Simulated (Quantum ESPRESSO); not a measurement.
# Quadrupole interaction in BaTe (changed cell)

```yaml
crystal:
  lattice:
    - [0.00000, 3.56264, 3.50947]
    - [3.56264, 0.00000, 3.50947]
    - [3.56264, 3.56264, 0.00000]
  atoms:
    - { symbol: Ba, position: [0.00000, 0.00000, 0.00000] }
    - { symbol: Te, position: [0.50000, 0.50000, 0.50000] }
```
The cell was made here from a computed Materials Project entry: strained by -1 % along the cube axis and by +0.5 % across it, atoms relaxed (PBE without dispersion, pw.x of a modified build of Quantum ESPRESSO, symmetry kept). The parent is BaTe in Fm-3m; whether this form has been observed was not checked. Stability against distortions was not tested.

Principal values are ordered |Vxx| ≤ |Vyy| ≤ |Vzz|, η = (Vxx − Vyy)/Vzz, and C_Q = eQVzz/h is given by its size. Cores are frozen. Ba, Te had no test against all-electron runs. Spin–orbit coupling is left out, a limit on Ba, Te.

Quadrupole moments taken as inputs (sizes, barn, from the tables of PySCF and pymatgen): ¹³⁷Ba 0.245.

What do the calculations give at each independent site (field gradients by the PAW reconstruction of the field gradient on a scalar-relativistic PBE ground state (Quantum ESPRESSO, JTH datasets), 20 Ha, k-mesh 6×6×6 through Γ)?


```csv
site,site symmetry,Vzz (10²¹ V/m²),η_Q,∣C_Q∣ (MHz)
Ba (atom 1),4/mmm,-1.53,0.00,9.07 (¹³⁷Ba)
Te (atom 2),4/mmm,-1.51,0.00,–
```
